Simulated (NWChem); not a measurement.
```
               SMILES   formula  geometry optimised at
-  ------------------  --------  ---------------------
A      [Si](I)(F)(F)F     SiIF3          PBE0/def2-SVP
B       O=C=[N][AlH2]   CH2AlNO    PBE-D3(BJ)/def2-SVP
C       C=C(F)[SiH2]F  C2H4F2Si    PBE-D3(BJ)/def2-SVP
D  C=[CH][Al]([F])[F]  C2H3AlF2          PBE0/def2-SVP
```

Problem. Rank by dipole moment, lowest first, as NWChem gives it at B3LYP/def2-SVP; def2 core potentials past Kr. Flexible species stand in one conformer each, which need not be the lowest.

Solution. C (0.14 D), A (1.26 D), B (1.97 D), D (2.38 D)
